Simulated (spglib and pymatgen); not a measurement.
K₂PtBr₄: a form to analyse

The cell below is in an arbitrary setting: basis, origin, orientation and order of atoms are not standard.

```
CELL_PARAMETERS angstrom
      7.40551     7.40551    -4.36523
      0.00000     7.40551    -4.36523
      7.40551     0.00000     4.36523
ATOMIC_POSITIONS crystal
  Br 0.09608 0.97243 0.62590
  Br 0.56462 0.03535 0.15736
  Br 0.62754 0.44097 0.62590
  Br 0.09608 0.50389 0.15736
  K  0.09608 0.73816 0.89163
  K  0.09608 0.23816 0.39163
  Pt 0.09608 0.73816 0.39163
```

Q: Find the space group, the conventional cell and the occupied Wyckoff positions.

A: Tetragonal, point group 4/mmm, Pearson symbol tP7; the primitive cell holds 7 atoms. Sites, in one of the equivalent choices of origin:

Space group P4/mmm (No. 123); a = b = 7.4055 Å, c = 4.3652 Å, α = β = γ = 90.00°

```json
[
 {"atom": "K", "site": "2e", "symmetry": "mmm.", "x": "0.0000", "y": "0.5000", "z": "0.5000"},
 {"atom": "Pt", "site": "1a", "symmetry": "4/mmm", "x": "0.0000", "y": "0.0000", "z": "0.0000"},
 {"atom": "Br", "site": "4j", "symmetry": "m.2m", "x": "0.2343", "y": "0.2343", "z": "0.0000"}
]
```

Coordinates from mp-27243 of the Materials Project (computed, not measured). (spglib and pymatgen; tolerance 0.01 Å.)
